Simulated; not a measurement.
Worked example: self-consistent single point of InP (R3m, 2 atoms in the cell) in the unnamed code.

Computed with LDA (PW92), PAW files made with PBE (plane waves; the unnamed code).

The change in words: lattice scaled by 0.98; kpoints.mp_grid.grid: 7 7 7 → 15 15 15. Reference geometry:
```xyz
2
Lattice="0.0000 2.9262 2.9262 2.9262 0.0000 2.9262 2.9262 2.9262 0.0000" Properties=species:S:1:pos:R:3 pbc="T T T"
In     0.0289     0.0289     0.0289
P      1.4631     1.4631     1.4631
```

Reference input (self-consistent single point, DFT, LDA (PW92), plane waves, PAW files made with PBE): basis.ecutwfc = 420 eV; kpoints.mp_grid.grid = 7 7 7; hamiltonian.xc = lda; hamiltonian.pseudopotentials = {kind: paw} (the program's default PAW files); scf.occupations.method = fermi_dirac; scf.occupations.width = 0.02 eV. This run's input differs from it in these lines:

Input for the unnamed code:
```diff
@@ -3,5 +3,5 @@
   lattice:
-    - [0.000000, 2.926195, 2.926195]
-    - [2.926195, 0.000000, 2.926195]
-    - [2.926195, 2.926195, 0.000000]
+    - [0.000000, 2.867671, 2.867671]
+    - [2.867671, 0.000000, 2.867671]
+    - [2.867671, 2.867671, 0.000000]
   atoms:
@@ -12,3 +12,3 @@
 kpoints:
-  mp_grid: { grid: [7, 7, 7] }
+  mp_grid: { grid: [15, 15, 15] }
 hamiltonian:
```

Output, abridged:

```
SCF iter   1: F=—  HF=-6183.850402 eV  |F-HF|=—  |Δ(HF+E_count)|=         —  Δρ=3.52e-2  dr2=8.53e-1  ethr=3.10e-3  ⟨swp⟩=6.3  Hψ=30888  notcnv=0
all-band conjugate gradients solve this SCF's bands
preconditioner: auto → none
SCF iter   2: F=—  HF=-6183.588936 eV  |F-HF|=—  |Δ(HF+E_count)|=   2.61e-1  Δρ=1.59e-2  dr2=8.96e-2  ethr=3.10e-3  ⟨swp⟩=3.5  Hψ=11995  notcnv=0
SCF iter   3: F=—  HF=-6183.569471 eV  |F-HF|=—  |Δ(HF+E_count)|=   1.95e-2  Δρ=6.00e-3  dr2=1.18e-2  ethr=4.98e-4  ⟨swp⟩=2.6  Hψ=7711  notcnv=0
SCF iter   4: F=—  HF=-6183.567086 eV  |F-HF|=—  |Δ(HF+E_count)|=   2.38e-3  Δρ=8.02e-4  dr2=1.52e-4  ethr=6.55e-5  ⟨swp⟩=3.2  Hψ=8992  notcnv=0
SCF iter   5: F=—  HF=-6183.567051 eV  |F-HF|=—  |Δ(HF+E_count)|=   3.51e-5  Δρ=1.44e-4  dr2=5.94e-6  ethr=8.45e-7  ⟨swp⟩=2.0  Hψ=7621  notcnv=0
SCF iter   6: F=—  HF=-6183.567049 eV  |F-HF|=—  |Δ(HF+E_count)|=   2.23e-6  Δρ=1.98e-5  dr2=1.71e-7  ethr=3.30e-8  ⟨swp⟩=3.0  Hψ=8321  notcnv=0
SCF iter   7: F=-6183.567049 eV  HF=-6183.567049 eV  |F-HF|=2.36e-9  |Δ(HF+E_count)|=   2.84e-8  Δρ=2.03e-6  dr2=2.94e-9  ethr=5.56e-10  ⟨swp⟩=7.1  Hψ=23480  notcnv=0
SCF 1 converged in 7 iterations: F = -6183.567049 eV  dr2 = 2.94e-9
Free energy (F): -6183.567049 eV
Internal energy: -6183.567049 eV  (E = F + TS)
E sigma→0 (E₀):  -6183.567049 eV
Fermi energy:    8.086891 eV
--- Forces (eV/Å), atoms counted from 1 ---
  atom   1  In    -0.28973924    -0.28973924    -0.28973924
  atom   2  P      0.28974255     0.28974255     0.28974255
--- Stress (GPa, compression-positive) ---
        3.852107       1.078775       1.078775
        1.078775       3.852107       1.078775
        1.078775       1.078775       3.852107
  P = ⅓ Tr σ = 3.8521 GPa (38.521 kbar)
  The stress holds the Pulay correction. Without it, at fixed plane waves, as pw.x and ABINIT print it: P = 3.8346 GPa
```

The run converged in 7 iterations. Against the reference run the free energy goes up by 9.6 meV/atom, the pressure goes from -0.86 to 3.85 GPa, the largest force goes from 0.437 to 0.502 eV/Å and the gap on the mesh goes from 0.448 to 0.779 eV.

The starting cell has typed, rounded lattice constants, without a prior relaxation at this level. Its lattice was rescaled by up to half a per cent. One atom was moved a little off its site on purpose. For this run, on top of that: lattice scaled by 0.98. With a pressure of about 4 GPa the cell is away from its equilibrium volume at this level. The unnamed code's pressure includes its estimate of the finite-basis (Pulay) stress.
